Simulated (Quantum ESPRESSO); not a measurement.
# A self-consistent single point of Ca2H3Br (P1, 6 atoms in the cell) with Quantum ESPRESSO

Computed with PBEsol, GBRV 1.5 ultrasoft (PBESOL) pseudopotentials (plane waves; Quantum ESPRESSO).

This input was run:

```fortran
&control
    calculation = 'scf'
    prefix = 'scf'
    outdir = './out'
    pseudo_dir = './'
    tprnfor = .true.
    tstress = .true.
/
&system
    ibrav = 0
    nat = 6
    ntyp = 3
    ecutwfc = 40
    ecutrho = 200
    occupations = 'smearing'
    smearing = 'fermi-dirac'
    degauss = 0.000734986
/
&electrons
    conv_thr = 1.0e-11
/
ATOMIC_SPECIES
Ca    40.0780  ca_pbesol_v1.uspp.F.UPF
H      1.0080  h_pbesol_v1.4.uspp.F.UPF
Br    79.9040  br_pbesol_v1.4.uspp.F.UPF
CELL_PARAMETERS angstrom
   3.902940000     0.000000000     0.000000000
  -1.951470000     3.380045000     0.000000000
   0.000000000     0.000000000     6.853530000
ATOMIC_POSITIONS crystal
Ca    0.676564000    0.338459000    0.184706000
Ca    0.339802000    0.670800000    0.814868000
H     0.654299000    0.325892000    0.851078000
H     0.327674000    0.666166000    0.150003000
H    -0.000276000   -0.000939000   -0.002280000
Br    0.001936000   -0.000378000    0.501625000
K_POINTS automatic
6 6 3  0 0 0
```

Log, with long lists cut:

```
     G-vector sticks info
     --------------------
     sticks:   dense  smooth     PW     G-vecs:    dense   smooth      PW
     Sum         745     595    187                29135    20867    3431

     bravais-lattice index     =            0
     lattice parameter (alat)  =       7.3755  a.u.
     unit-cell volume          =     610.1341 (a.u.)^3
     number of atoms/cell      =            6
     number of atomic types    =            3
     number of electrons       =        30.00
     number of Kohn-Sham states=           19
     kinetic-energy cutoff     =      40.0000  Ry
     charge density cutoff     =     200.0000  Ry
     scf convergence threshold =      1.0E-11
     mixing beta               =       0.7000
     number of iterations used =            8  plain     mixing
     Exchange-correlation= SLA  PW   PSX  PSC
                           (   1   4  10   8   0   0   0)

     crystal axes: (cart. coord. in units of alat)
               a(1) = (   1.000000   0.000000   0.000000 )
               a(2) = (  -0.500000   0.866025   0.000000 )
               a(3) = (   0.000000   0.000000   1.755992 )

     reciprocal axes: (cart. coord. in units 2 pi/alat)
               b(1) = (  1.000000  0.577350 -0.000000 )
               b(2) = (  0.000000  1.154701  0.000000 )
               b(3) = (  0.000000 -0.000000  0.569479 )

     ./ca_pbesol_v1.uspp.F.UPF
     Pseudo is Ultrasoft + core correction, Zval = 10.0
     Using radial grid of  845 points,  6 beta functions with:
     Q(r) pseudized with  8 coefficients,  rinner =    1.500   1.500   1.500
                                                       1.500   1.500

     ./h_pbesol_v1.4.uspp.F.UPF
     Pseudo is Ultrasoft, Zval =  1.0
     Using radial grid of  615 points,  2 beta functions with:
     Q(r) pseudized with  8 coefficients,  rinner =    0.700

     ./br_pbesol_v1.4.uspp.F.UPF
     Pseudo is Ultrasoft + core correction, Zval =  7.0
     Using radial grid of  879 points,  6 beta functions with:
     Q(r) pseudized with  8 coefficients,  rinner =    1.200   1.200   1.200
                                                       1.200   1.200

     atomic species   valence    mass     pseudopotential
     Ca               10.00    40.07800     Ca( 1.00)
     H                 1.00     1.00800     H ( 1.00)
     Br                7.00    79.90400     Br( 1.00)

     No symmetry found

   Cartesian axes

     site n.     atom                  positions (alat units)
         1        Ca     tau(   1) = (   0.5073345   0.2931141   0.3243422  )
         2        Ca     tau(   2) = (   0.0044020   0.5809298   1.4309014  )
         3        H      tau(   3) = (   0.4913530   0.2822307   1.4944859  )
         4        H      tau(   4) = (  -0.0054090   0.5769166   0.2634040  )
         5        H      tau(   5) = (   0.0001935  -0.0008132  -0.0040037  )
         6        Br     tau(   6) = (   0.0021250  -0.0003274   0.8808493  )

     number of k points=    56  Fermi-Dirac smearing, width (Ry)=  0.0007
                       cart. coord. in units 2pi/alat
        k(    1) = (   0.0000000   0.0000000   0.0000000), wk =   0.0185185
        k(    2) = (   0.0000000   0.0000000   0.1898263), wk =   0.0370370
        k(    3) = (   0.0000000   0.1924501   0.0000000), wk =   0.0370370
   [... 53 lines left out ...]

     Dense  grid:    29135 G-vectors     FFT dimensions: (  36,  36,  60)

     Smooth grid:    20867 G-vectors     FFT dimensions: (  30,  30,  54)

     Initial potential from superposition of free atoms

     starting charge      29.9896, renormalised to      30.0000

     Self-consistent Calculation

     iteration #  1     ecut=    40.00 Ry     beta= 0.70
     Davidson diagonalization with overlap
     ethr =  1.00E-02,  avg # of iterations =  2.0

     Threshold (ethr) on eigenvalues was too large:
     Diagonalizing with lowered threshold

     Davidson diagonalization with overlap
     ethr =  9.80E-04,  avg # of iterations =  1.4

     total energy              =    -193.99970780 Ry
     estimated scf accuracy    <       0.29431803 Ry

     iteration #  2     ecut=    40.00 Ry     beta= 0.70
     Davidson diagonalization with overlap
     ethr =  9.81E-04,  avg # of iterations =  3.2

     total energy              =    -194.06207304 Ry
     estimated scf accuracy    <       0.06072030 Ry

     iteration #  3     ecut=    40.00 Ry     beta= 0.70
     Davidson diagonalization with overlap
     ethr =  2.02E-04,  avg # of iterations =  3.8

     total energy              =    -194.07978190 Ry
     estimated scf accuracy    <       0.00197195 Ry

   [... 7 blocks of this kind left out ...]

     iteration # 11     ecut=    40.00 Ry     beta= 0.70
     Davidson diagonalization with overlap
     c_bands:  1 eigenvalues not converged
     ethr =  2.97E-12,  avg # of iterations =  4.2

     total energy              =    -194.08096507 Ry
     estimated scf accuracy    <          4.8E-11 Ry

     iteration # 12     ecut=    40.00 Ry     beta= 0.70
     Davidson diagonalization with overlap
     ethr =  1.60E-13,  avg # of iterations =  6.8

     End of self-consistent calculation

          k = 0.0000 0.0000 0.0000 (  2625 PWs)   bands (ev):

   -33.8111 -33.7547 -15.1163 -14.8430 -14.8400 -14.8393 -14.7722 -14.7690
    -9.5159   0.7978   1.1673   3.4914   3.4960   4.2954   7.0919   9.4823
     9.4833   9.5240   9.5818

          k = 0.0000 0.0000 0.1898 (  2624 PWs)   bands (ev):

   -33.8108 -33.7550 -15.0950 -14.8663 -14.8405 -14.8396 -14.7723 -14.7691
    -9.5060   0.1348   2.3570   3.4833   3.4865   3.7074   7.2649   9.2187
     9.3313   9.3695   9.8849

   [... 54 blocks of this kind left out ...]

     the Fermi energy is     8.3767 ev

!    total energy              =    -194.08096507 Ry
     estimated scf accuracy    <          3.9E-12 Ry
     smearing contrib. (-TS)   =       0.00000000 Ry
     internal energy E=F+TS    =    -194.08096507 Ry

     The total energy is F=E-TS. E is the sum of the following terms:
     one-electron contribution =     -60.10699147 Ry
     hartree contribution      =      37.97878601 Ry
     xc contribution           =     -45.40583274 Ry
     ewald contribution        =    -126.54692688 Ry

     convergence has been achieved in  12 iterations

     Forces acting on atoms (cartesian axes, Ry/au):

     atom    1 type  1   force =    -0.00530758   -0.00248211    0.00160349
     atom    2 type  1   force =    -0.00370598   -0.00322641   -0.00095596
     atom    3 type  2   force =     0.00563268    0.00436581    0.00157146
     atom    4 type  2   force =     0.00547169    0.00181459   -0.00190464
     atom    5 type  2   force =    -0.00208920   -0.00090485    0.00128176
     atom    6 type  3   force =    -0.00000161    0.00043296   -0.00159610

     Total force =     0.012714     Total SCF correction =     0.000006

          total   stress  (Ry/bohr**3)                   (kbar)     P=      -17.96
  -0.00011809   0.00000637  -0.00000323          -17.37        0.94       -0.48
   0.00000637  -0.00012110  -0.00000227            0.94      -17.81       -0.33
  -0.00000323  -0.00000227  -0.00012704           -0.48       -0.33      -18.69

   JOB DONE.
```

The run converged in 12 iterations.

The starting cell comes from a database of computed structures (which also holds hypothetical and non-ambient phases and stackings), without a prior relaxation at this level. Its atoms were displaced at random from the sites of space group no. 164.

Cost on one core of a shared machine: roughly 60 s.
